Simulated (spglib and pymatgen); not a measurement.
Simulated powder pattern, Cu Kα, λ = 1.54184 Å (kinematic, ideal powder, no thermal factors, no anomalous dispersion; the 14 strongest lines at most, above 1 %, up to 2θ = 90°):

```
2θ (°)  I/Imax (%)
------  ----------
24.55           41
30.03          100
39.04           25
46.66           39
46.77           31
50.34          7.8
56.39           11
62.41           13
65.21           23
65.48           12
71.14          9.1
76.21           15
78.94          8.7
89.05          5.4
```

Q: Pick the candidate that matches the pattern.
(A) P2Ir, P2₁/c (No. 14), a = 5.7723 Å, b = 5.8067 Å, c = 5.8725 Å, α = γ = 90.00°, β = 111.25°
(B) P3Ir, Im-3 (No. 204), a = b = c = 8.0437 Å, α = β = γ = 90.00°
(C) IrF3, R-3c, hexagonal axes (No. 167), a = b = 4.9589 Å, c = 13.7148 Å, α = β = 90.00°, γ = 120.00°
(D) Be3Ir, I4/mmm (No. 139), a = b = 3.2632 Å, c = 7.2511 Å, α = β = γ = 90.00°

A: D, Be3Ir, I4/mmm (No. 139), a = b = 3.2632 Å, c = 7.2511 Å, α = β = γ = 90.00°

Other candidates: P2Ir, DFT-relaxed, Materials Project mp-10155; IrF3, DFT-relaxed, Materials Project mp-2437; P3Ir, DFT-relaxed, Materials Project mp-13853.

Coordinates from mp-862714 of the Materials Project (computed, not measured). Analysis: spglib and pymatgen, 0.01 Å.
